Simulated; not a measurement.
Job for C₂H₂BFO₂, SMILES O=C1B(OC1)F, PBE0/def2-TZVPD. Geometry optimised at B3LYP-D3(BJ)/def2-SVP. The structure was generated by enumeration, and PubChem lists no compound with its InChIKey, so it may never have been made.

Input for the program:
```yaml
crystal:
  periodic: [false, false, false]
  atoms:
    - {symbol: O, position_ang: [1.21245857, -1.69560018, 0.00000000]}
    - {symbol: C, position_ang: [0.38862247, -0.82809992, 0.00000000]}
    - {symbol: C, position_ang: [-1.16580969, -0.84578861, 0.00000000]}
    - {symbol: O, position_ang: [-1.20675747, 0.61898680, 0.00000000]}
    - {symbol: B, position_ang: [0.14429392, 0.78256393, 0.00000000]}
    - {symbol: F, position_ang: [0.79644721, 1.91818232, -0.00000000]}
    - {symbol: H, position_ang: [-1.63599001, -1.26011118, -0.90591660]}
    - {symbol: H, position_ang: [-1.63599002, -1.26011118, 0.90591659]}
basis:
  gaussian:
    orbitals: def2-TZVPD
hamiltonian:
  xc: {name: PBE0}
```

It prints:

```
WARN dft: RAYON_NUM_THREADS=2 ignored (pool sized by the plan → 2); use --threads N
Functional definition: PBE0
integrals: 0.16 GiB planned
1180 factors; their error is unknown
mean field: 1.57 GiB planned
mean field evaluation 1: about -9583.1943 eV, gradient 5.8e1 eV
mean field evaluation 2: about -9576.8922 eV, gradient 8.5e1 eV
mean field evaluation 4: about -9588.7345 eV, gradient 4.2e0 eV
mean field evaluation 8: about -9588.7651 eV, gradient 1.8e-1 eV
mean field evaluation 16: about -9588.7781 eV, gradient 2.1e-4 eV
mean field -9588.77806628 eV, -352.3810944285 hartree, gradient 7.9e-5 eV, S^2 0.000000; 0 other end points of the search recorded, 0 dependent functions left out
reference -9588.77811285 eV, -352.3810961400 hartree; 22, 22 occupied and 227, 227 virtual orbitals, 1180 factors
Total energy: -9588.77811285 eV, -352.3810961400 hartree
```

The calculation finished and met its thresholds.

Cost: about 6 core-seconds (a rough figure).
